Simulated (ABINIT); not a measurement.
ABINIT run on CsAu (Pm-3m, 2 atoms in the cell): self-consistent single point.

Level of theory: PBEsol, spin-orbit coupling, norm-conserving pseudopotentials (PseudoDojo nc-fr-04 PBEsol standard) (plane waves; ABINIT).

```xyz
2
Lattice="4.1831 0.0000 0.0000 0.0000 4.1831 0.0000 0.0000 0.0000 4.1831" Properties=species:S:1:pos:R:3 pbc="T T T"
Cs     0.0000     0.0000     0.0000
Au     2.0915     2.0915     2.0915
```

Reference input (self-consistent single point, DFT, PBEsol, plane waves, norm-conserving pseudopotentials (PseudoDojo nc-sr-04 PBEsol standard)): pseudos = [Cs.upf, Au.upf]; ecut = 1034 eV; occopt = 3; tsmear = 0.05 eV; ngkpt = 6 6 6; nshiftk = 1; shiftk = 0 0 0; potentials = PseudoDojo nc-sr-04 PBEsol standard; nband = 19; kptopt = 1; nstep = 100; tolvrs = 1e-11. This run's input differs from it in these lines:

```diff
@@ -1,2 +1,2 @@
-# CsAu, PseudoDojo nc-sr-04 PBEsol standard
+# CsAu, PseudoDojo nc-fr-04 PBEsol standard
 pp_dirpath "./"
@@ -16,5 +16,7 @@
 ecut 1034 eV
+nspinor 2
+nspden 1
 occopt 3
 tsmear 0.05 eV
-nband 19
+nband 44
 kptopt 1
```

Its files differ too (potentials: PseudoDojo nc-sr-04 PBEsol standard → PseudoDojo nc-fr-04 PBEsol standard).

Log, with long lists cut:

```
--- !BeginCycle
solver: {iscf: 7, nstep: 100, nline: 4, wfoptalg: 0, }
tolerances: {tolvrs: 1.00E-11, }
...

     iter   Etot(hartree)      deltaE(h)  residm     vres2
 ETOT  1  -170.90005491415    -1.709E+02 1.147E-01 1.381E+01
 ETOT  2  -171.05282188740    -1.528E-01 1.017E-02 9.112E+00
 ETOT  3  -171.05360187384    -7.800E-04 3.482E-03 6.447E-01
 ETOT  4  -171.05362433280    -2.246E-05 2.274E-03 3.569E-01
 ETOT  5  -171.05372274865    -9.842E-05 1.515E-03 1.407E-03
   [... 2 lines left out ...]
 ETOT  8  -171.05372304982    -2.236E-09 7.463E-04 7.898E-08
 ETOT  9  -171.05372304984    -1.964E-11 3.464E-04 1.409E-08
 ETOT 10  -171.05372304986    -1.913E-11 3.226E-04 2.140E-09
 ETOT 11  -171.05372304984     1.253E-11 1.827E-04 7.732E-13
 At SCF step   11       vres2   =  7.73E-13 < tolvrs=  1.00E-11 =>converged.

 Cartesian components of stress tensor (hartree/bohr^3)
  sigma(1 1)=  1.18425483E-05  sigma(3 2)=  0.00000000E+00
  sigma(2 2)=  1.18425483E-05  sigma(3 1)=  0.00000000E+00
  sigma(3 3)=  1.18425483E-05  sigma(2 1)=  0.00000000E+00

 ----iterations are completed or convergence reached----

 reduced coordinates (array xred) for    2 atoms
       0.000000000000      0.000000000000      0.000000000000
       0.500000000000      0.500000000000      0.500000000000
 cartesian forces (eV/Angstrom) at end:
    1     -0.00000000000000    -0.00000000000000    -0.00000000000000
    2     -0.00000000000000    -0.00000000000000    -0.00000000000000
 frms,max,avg= 0.0000000E+00 0.0000000E+00   0.000E+00  0.000E+00  0.000E+00 e/A
   [... lines left out ...]
 Fermi (or HOMO) energy (eV) =   4.98839   Average Vxc (eV)=  -9.30393
   [... lines left out ...]
total_energy        : -1.71053723049843E+02
total_energy_eV     : -4.65460851859141E+03
band_energy         : -1.96127021916019E+01
...

-Cartesian components of stress tensor (GPa)         [Pressure= -3.4842E-01 GPa]
- sigma(1 1)=  3.48419742E-01  sigma(3 2)=  0.00000000E+00
- sigma(2 2)=  3.48419742E-01  sigma(3 1)=  0.00000000E+00
- sigma(3 3)=  3.48419742E-01  sigma(2 1)=  0.00000000E+00

 Calculation completed.
```

The run converged in 11 iterations. Against the reference run the pressure hardly changes (-0.26 to -0.35 GPa) and the gap on the mesh goes from 0.820 to 0.784 eV.

The starting cell comes from a database of computed structures (which also holds hypothetical and non-ambient phases and stackings), without a prior relaxation at this level. Its lattice was rescaled by a random factor within 2.5 % of one.

Cost on one core of a shared machine: roughly 10 min.
